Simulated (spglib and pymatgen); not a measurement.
Space group R-3m, hexagonal axes (No. 166); a = b = 2.885 Å, c = 18.263 Å, α = β = 90.00°, γ = 120.00°

| atom | site | symmetry | x | y | z |
|---|---|---|---|---|---|
| Co | 3b | -3m | 0.0000 | 0.0000 | 0.5000 |
| Au | 3a | -3m | 0.0000 | 0.0000 | 0.0000 |
| O | 6c | 3m | 0.0000 | 0.0000 | 0.1146 |

Task: What layers does a cut along (110) meet, and what is the surface unit cell?

Result: Surface mesh 4.996 Å × 6.311 Å, angle 105.3°, area 30.41 Å². The stacking repeats (up to a lateral shift) every 1.442 Å. Layers (atoms within 0.1 Å grouped), per mesh:

```
layer  height (Å)     atoms  gap to next (Å)
-----  ----------  --------  ---------------
1            0.00  Co Au O2             1.44
```

Coordinates from mp-997161 of the Materials Project (computed, not measured). Worked out with spglib and pymatgen to 0.01 Å.
